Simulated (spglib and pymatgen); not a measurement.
**Rb₂NaErCl₆: one structure**

A powder of Rb$_{2}$NaErCl$_{6}$ is cubic.

Simulated powder pattern, Fe Kα, λ = 1.93735 Å (kinematic, ideal powder, no thermal factors, no anomalous dispersion; the 18 strongest lines at most, above 1 %, up to 2θ = 90°):

| 2θ (°) | I/Imax (%) |
|---|---|
| 17.95 | 57 |
| 20.76 | 12 |
| 29.52 | 100 |
| 34.76 | 30 |
| 36.36 | 19 |
| 42.24 | 79 |
| 46.24 | 12 |
| 47.51 | 5.4 |
| 52.37 | 45 |
| 55.81 | 14 |
| 61.27 | 52 |
| 64.40 | 14 |
| 69.46 | 21 |
| 73.38 | 5.5 |
| 77.22 | 18 |
| 80.07 | 8.0 |
| 84.76 | 26 |
| 87.56 | 7.8 |

Question: What lattice and cell parameters give these lines?

Answer: With 1/d² = (h² + k² + l²)/a², the values of sin²θ stand in the ratios 3 : 4 : 8 : 11 : 12 : 16 : 19 : 20 : 24 : 27 : 32 : 35 : 40 : 44 : 48 : 51 : 56 : 59. Centring F, a = 10.754 Å, b = 10.754 Å, c = 10.754 Å, α = 90.00°, β = 90.00°, γ = 90.00°. Lines: 17.95° (111), 20.76° (200), 29.52° (220), 34.76° (311), 36.36° (222), 42.24° (400), 46.24° (331), 47.51° (420), 52.37° (422), 55.81° (511)+(333), 61.27° (440), 64.40° (531), 69.46° (620), 73.38° (622), 77.22° (444), 80.07° (551)+(711), 84.76° (642), 87.56° (731)+(553). The structure behind the pattern has space group Fm-3m (No. 225); the lines alone need not fix it.

Coordinates from mp-1114024 of the Materials Project (computed, not measured). By spglib and pymatgen, symprec 0.01 Å.
